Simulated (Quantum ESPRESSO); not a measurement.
Electric field gradients in KBr (changed cell)

```
KBr
1.0
    4.00306     0.00000     0.00000
    0.00000     4.00306     0.00000
    0.00000     0.00000     4.12437
K Br
1 1
Direct
  0.00000   0.00000   0.00000
  0.50000   0.50000   0.50000
```
The cell was made here from a computed Materials Project entry: strained by +2 % along the cube axis and by -1 % across it, atoms relaxed (PBE without dispersion, pw.x of a modified build of Quantum ESPRESSO, symmetry kept). The parent is KBr in Pm-3m; whether this form has been observed was not checked. Stability against distortions was not tested.

Principal values are ordered |Vxx| ≤ |Vyy| ≤ |Vzz|, η = (Vxx − Vyy)/Vzz, and C_Q = eQVzz/h is given by its size. Cores are frozen. Against all-electron runs on small test molecules, this scheme's |Vzz| missed by +10 % on K, −5 % on Br.

Quadrupole moments taken as inputs (sizes, barn, from the tables of PySCF and pymatgen): ³⁹K 0.0585, ⁷⁹Br 0.313.

Q: What do the calculations give at each independent site (field gradients by PBE PAW (JTH datasets; density from pw.x of Quantum ESPRESSO, gradients reconstructed from it by a script), 20 Ha, k-mesh 6×6×6 through Γ)?

A: 
| site | site symmetry | Vzz (10²¹ V/m²) | η_Q | ∣C_Q∣ (MHz) |
|---|---|---|---|---|
| K (atom 1) | 4/mmm | -0.28 | 0.00 | 0.40 (³⁹K) |
| Br (atom 2) | 4/mmm | 1.59 | 0.00 | 12.0 (⁷⁹Br) |
